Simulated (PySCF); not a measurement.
Input file for PySCF: D3(BJ) and D4 dispersion corrections on CH6O2Si (SMILES CO[SiH2]O), a point of a torsion scan.

```python
from pyscf import gto
from pyscf.dispersion import dftd3, dftd4

mol = gto.M(
    atom='''
    C     1.60928139   -0.12823082   -0.01904347
    O     0.52540086    0.70120127    0.27821155
    Si   -1.04786123    0.37804427    0.40454112
    O    -1.44122527   -0.68475779   -0.76927304
    H     2.09738332    0.24191451   -0.92358387
    H     2.31940212   -0.09972885    0.81109076
    H     1.29717379   -1.15924963   -0.18936311
    H    -1.38522680   -0.23394218    1.69293724
    H    -1.63121157    1.69210307    0.19651086
    H    -2.33497023   -0.99264318   -0.87906730
    ''',
    basis='def2-svp',
    charge=0, spin=0, verbose=0, max_memory=1800)
d3, d4 = {}, {}
for xc in ['hf', 'pbe', 'blyp', 'revpbe', 'tpss', 'r2scan', 'b3lyp', 'pbe0', 'bhlyp', 'camb3lyp', 'b2plyp']:
    d3[xc] = float(dftd3.DFTD3Dispersion(mol, xc=xc, version='d3bj', atm=False).get_dispersion()['energy'])
    print(f'D3(BJ) {xc:10s} {d3[xc]:14.8f} Eh')
for xc in ['hf', 'pbe', 'blyp', 'revpbe', 'tpss', 'r2scan', 'b3lyp', 'pbe0', 'bhlyp', 'camb3lyp', 'b2plyp']:
    d4[xc] = float(dftd4.DFTD4Dispersion(mol, xc={'camb3lyp': 'cam-b3lyp'}.get(xc, xc), atm=True).get_dispersion()['energy'])
    print(f'D4     {xc:10s} {d4[xc]:14.8f} Eh')
```

The log:

```
D3(BJ) hf            -0.04975887 Eh
D3(BJ) pbe           -0.00604270 Eh
D3(BJ) blyp          -0.01286402 Eh
D3(BJ) revpbe        -0.01534508 Eh
D3(BJ) tpss          -0.00759629 Eh
D3(BJ) r2scan        -0.00168041 Eh
D3(BJ) b3lyp         -0.01051669 Eh
D3(BJ) pbe0          -0.00521322 Eh
D3(BJ) bhlyp         -0.00825381 Eh
D3(BJ) camb3lyp      -0.00469405 Eh
D3(BJ) b2plyp        -0.00488497 Eh
D4     hf            -0.02244788 Eh
D4     pbe           -0.00603118 Eh
D4     blyp          -0.01348032 Eh
D4     revpbe        -0.01986344 Eh
D4     tpss          -0.00815498 Eh
D4     r2scan        -0.00148380 Eh
D4     b3lyp         -0.00968630 Eh
D4     pbe0          -0.00504796 Eh
D4     bhlyp         -0.00701742 Eh
D4     camb3lyp      -0.00506235 Eh
D4     b2plyp        -0.00419718 Eh
```

The run finished.

Cost: around 0.03 core-seconds (rough).
